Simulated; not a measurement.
## Unnamed-code run on Cs₃Tl₂Cl₉ (P1, 28 atoms in the cell): self-consistent single point

Method: LDA (PW92), default PAW files made with PBE (plane waves; the unnamed code).

Input as run:

Input for the unnamed code:
```yaml
crystal:
  lattice:
    - [6.405921, 3.698460, 6.087854]
    - [-6.405921, 3.698460, 6.087854]
    - [0.000000, -7.396921, 6.087854]
  atoms:
    - { symbol: Cs, position_ang: [2.164849, -3.662382, 7.579768] }
    - { symbol: Cs, position_ang: [2.085422, 3.691233, 7.596838] }
    - { symbol: Cs, position_ang: [-4.280667, -0.051283, 7.661199] }
    - { symbol: Cs, position_ang: [-2.123082, 3.632823, 10.696907] }
    - { symbol: Cs, position_ang: [4.253717, 0.072833, 10.661415] }
    - { symbol: Cs, position_ang: [-2.153190, -3.618778, 10.640394] }
    - { symbol: Cl, position_ang: [2.141660, 0.036544, 13.709518] }
    - { symbol: Cl, position_ang: [-1.103561, 1.901496, 13.692984] }
    - { symbol: Cl, position_ang: [-1.061211, -1.777699, 13.687267] }
    - { symbol: Cl, position_ang: [-2.117887, -0.002197, 4.577798] }
    - { symbol: Cl, position_ang: [1.030175, 1.779965, 4.575041] }
    - { symbol: Cl, position_ang: [1.051039, -1.838671, 4.592683] }
    - { symbol: Cl, position_ang: [-5.335389, -1.858669, 10.671046] }
    - { symbol: Cl, position_ang: [4.249790, -3.721258, 10.674066] }
    - { symbol: Cl, position_ang: [1.094439, 5.514167, 10.659924] }
    - { symbol: Cl, position_ang: [1.092178, -1.860589, 10.684196] }
    - { symbol: Cl, position_ang: [-2.036859, -0.088368, 10.640857] }
    - { symbol: Cl, position_ang: [1.037939, 1.845679, 10.684799] }
    - { symbol: Cl, position_ang: [5.320598, 1.878052, 7.623052] }
    - { symbol: Cl, position_ang: [-1.035850, -5.495136, 7.592942] }
    - { symbol: Cl, position_ang: [-4.283101, 3.673806, 7.601995] }
    - { symbol: Cl, position_ang: [-1.057643, 1.809486, 7.549529] }
    - { symbol: Cl, position_ang: [2.133889, 0.005569, 7.598774] }
    - { symbol: Cl, position_ang: [-1.120159, -1.884000, 7.612868] }
    - { symbol: Tl, position_ang: [0.013747, 0.032405, 15.478472] }
    - { symbol: Tl, position_ang: [0.040114, -0.000370, 11.832901] }
    - { symbol: Tl, position_ang: [-0.000512, 0.062652, 2.709905] }
    - { symbol: Tl, position_ang: [-0.000429, -0.077331, 6.402736] }
basis:
  ecutwfc: 30.9 Ry
kpoints:
  mp_grid: { grid: [2, 2, 2] }
hamiltonian:
  xc: lda
  pseudopotentials: { kind: paw }
scf:
  occupations: { method: cold, width: 0.02 Ry }
output:
  forces: true
  eigenvalues: true
  stress: true
```

Log, with long lists cut:

```
WARN dft: RAYON_NUM_THREADS=1 ignored (pool sized by the plan → 1); use --threads N
Pseudopotentials: kind: paw
Pseudopotential: Cs, paw, valence charge 9
Pseudopotential: Cl, paw, valence charge 7
Pseudopotential: Tl, paw, valence charge 13
Crystal: 28 atoms, lattice volume = 865.402 Å³
Basis set: ecut = 420.4159175005146 eV, 16929 PW (Γ)
Bands: 144, of which v1, the nominal top of the filled ones, is band 116 counted from 1 (115 counted from 0)
Symmetry: 1 space group operations
Space group: P1 (ITA 1), of the structure as read, at distance tolerance 9.5e-5 Å
k-points: 8
PAW frozen core: Cs, regenerated for the run's functional, and the local potential with it
PAW frozen core: Cl, regenerated for the run's functional, and the local potential with it
PAW frozen core: Tl, regenerated for the run's functional, and the local potential with it
Initial density: superposition of atomic densities (neutral atoms: chi_scale 0, normalization atom), corrected by the library's trained network
Initial wavefunctions: pseudopotential atomic-orbital guess
Eigensolver: davidson
Functional: x = slater, c = lda
SCF iter   1: F=—  HF=-96444.975065 eV  |F-HF|=—  |Δ(HF+E_count)|=         —  Δρ=6.06e-3  dr2=3.41e-1  ethr=1.77e-3  ⟨swp⟩=9.2  Hψ=5741  notcnv=0
all-band conjugate gradients solve this SCF's bands
preconditioner: auto → Resta (q_TF=auto, 2.191 Å⁻¹)
SCF iter   2: F=—  HF=-96444.878919 eV  |F-HF|=—  |Δ(HF+E_count)|=   9.61e-2  S|Δr|=   2.48e-6  Δρ=2.92e-3  dr2=5.76e-2  ethr=1.47e-4  ⟨swp⟩=3.0  Hψ=2256  notcnv=0
SCF iter   3: F=—  HF=-96444.863018 eV  |F-HF|=—  |Δ(HF+E_count)|=   1.59e-2  S|Δr|=   4.32e-7  Δρ=6.27e-4  dr2=3.13e-3  ethr=2.48e-5  ⟨swp⟩=3.0  Hψ=1907  notcnv=0
SCF iter   4: F=—  HF=-96444.862705 eV  |F-HF|=—  |Δ(HF+E_count)|=   3.13e-4  S|Δr|=   1.65e-7  Δρ=1.19e-4  dr2=2.02e-4  ethr=1.35e-6  ⟨swp⟩=3.0  Hψ=1912  notcnv=0
SCF iter   5: F=—  HF=-96444.862728 eV  |F-HF|=—  |Δ(HF+E_count)|=   2.26e-5  S|Δr|=   4.95e-8  Δρ=4.63e-5  dr2=2.75e-5  ethr=8.70e-8  ⟨swp⟩=2.0  Hψ=1779  notcnv=0
SCF iter   6: F=—  HF=-96444.863479 eV  |F-HF|=—  |Δ(HF+E_count)|=   7.51e-4  S|Δr|=   6.62e-9  Δρ=1.83e-5  dr2=5.00e-6  ethr=1.18e-8  ⟨swp⟩=2.0  Hψ=1842  notcnv=0
SCF iter   7: F=—  HF=-96444.863478 eV  |F-HF|=—  |Δ(HF+E_count)|=   1.65e-7  S|Δr|=   3.20e-9  Δρ=3.98e-6  dr2=1.88e-7  ethr=2.15e-9  ⟨swp⟩=2.0  Hψ=1878  notcnv=0
SCF iter   8: F=-96444.863478 eV  HF=-96444.863478 eV  |F-HF|=4.28e-9  |Δ(HF+E_count)|=   1.02e-7  S|Δr|=  5.71e-10  Δρ=1.02e-6  dr2=1.56e-8  ethr=4.31e-11  ⟨swp⟩=14.4  Hψ=6291  notcnv=0
SCF 1 converged in 8 iterations: F = -96444.863478 eV  dr2 = 1.56e-8
SCF converged after 8 iterations
Stability not checked (fill_not_monotonic)
Free energy (F): -96444.863478 eV
F+E_penalty+E_count: -96444.863479 eV  (lagrangian_ev)
Harris-Foulkes:  -96444.863478 eV  (|F-HF|=4.28e-9)
Internal energy: -96444.863479 eV  (E = F + TS)
E sigma→0 (E₀):  -96444.863478 eV
Entropy (-TS):   0.000000 eV (0.000 meV/atom)
Fermi energy:    3.591705 eV
Step filling:    the computed levels leave a gap of 2.0620 eV = 7.6 smearing widths
--- Per-component energies (eV) ---
  E_band       = -889.581595
  E_kinetic    = 5102.763249
  E_local      = -11958.140837  (includes V_loc(G=0)·N_el)
  E_nonlocal   = 2032.034675
  E_hartree    = 4344.441692
  E_xc         = -3839.343309
  E_vxc        = -3495.119494  (∫ρ·V_xc dr)
  E_paw        = -80178.685312  (= ΣΔE_a)
  E_vpaw       = -1260.002528  (= ΣTr[D̂ρ^β])
  E_aug_tail   = 0.001931  (compensation charges beyond the density's cutoff)
  E_ewald      = -11952.421512
  E_core_change = 4.485945  (= ΣΔE_core)
  E_smearing   = 0.000000  (= −TS)
  E_closure    = -0.000000  (closes the sum)
  E_count      = -0.000001  (occupations off the electron count; not in F)
  Σ components = -96444.863478   (vs F -96444.863478, Δ=0.00e0)
--- Forces (eV/Å), atoms counted from 1 ---
  atom   1  Cs    -0.02321053    -0.02301758     0.04693657
  atom   2  Cs     0.06258364    -0.01749214     0.00813786
  atom   3  Cs    -0.00279470     0.10756827    -0.04618892
  atom   4  Cs     0.00950342     0.08745527    -0.02052522
  atom   5  Cs     0.02231945    -0.07344030    -0.03454310
  atom   6  Cs    -0.00335917    -0.11483829     0.01764914
   [... 17 lines left out ...]
  atom  24  Cl    -0.21355482    -0.44394712    -0.01168451
  atom  25  Tl    -0.25163704    -0.36994133     0.11069889
  atom  26  Tl     0.08920326    -0.16912004     0.96597459
  atom  27  Tl    -0.14401387    -0.22393982     0.49908104
  atom  28  Tl    -0.05204008     0.07490549    -0.54510247
  max |Σ_I F_I| component: 4.15e-6 eV/Å
--- Stress (GPa, compression-positive) ---
       -1.157232       0.045720       0.056208
        0.045720      -1.118456      -0.015809
        0.056208      -0.015809      -1.555844
  P = ⅓ Tr σ = -1.2772 GPa (-12.772 kbar)
  The stress holds the Pulay correction. Without it, at fixed plane waves, as pw.x and ABINIT print it: P = -1.2880 GPa
--- Band table (eV; the first three rows and the last of 8) ---
  k-point 0: bands = ["-16.6091", "-16.5898", "-16.5819", "-16.5796", "-16.5683", "-16.5599", "-11.2283", "-11.0726", "-10.9776", "-10.8980", "-10.8459", "-10.8136", "-10.7429", "-10.7309", "-10.7176", "-10.6905", "-10.6712", "-10.6518", "-10.5997", [...]
  k-point 1: bands = ["-16.6084", "-16.5899", "-16.5820", "-16.5790", "-16.5688", "-16.5603", "-11.2176", "-11.0870", "-10.9810", "-10.8873", "-10.8410", "-10.8246", "-10.7776", "-10.7388", "-10.7065", "-10.6839", "-10.6677", "-10.6282", "-10.5927", [...]
  k-point 2: bands = ["-16.6087", "-16.5886", "-16.5820", "-16.5802", "-16.5689", "-16.5601", "-11.2191", "-11.0920", "-10.9769", "-10.8813", "-10.8255", "-10.8241", "-10.7618", "-10.7429", "-10.7288", "-10.6805", "-10.6676", "-10.6552", "-10.5995", [...]
  k-point 7: bands = ["-16.6079", "-16.5874", "-16.5824", "-16.5799", "-16.5700", "-16.5609", "-11.2055", "-11.0744", "-10.9693", "-10.9299", "-10.8567", "-10.8225", "-10.8026", "-10.7401", "-10.7317", "-10.6624", "-10.6528", "-10.6284", "-10.5969", [...]
```

The run converged in 8 iterations.

The starting cell comes from a database of published, mostly measured structures (it also holds non-ambient and calculated ones), without a prior relaxation at this level. Its atoms were displaced at random from the sites of space group no. 167. Spin-orbit coupling is off. Forces in this geometry exceed 1 eV/Å. The unnamed code's pressure includes its estimate of the finite-basis (Pulay) stress.

Cost on one core of a shared machine: roughly 50 s.
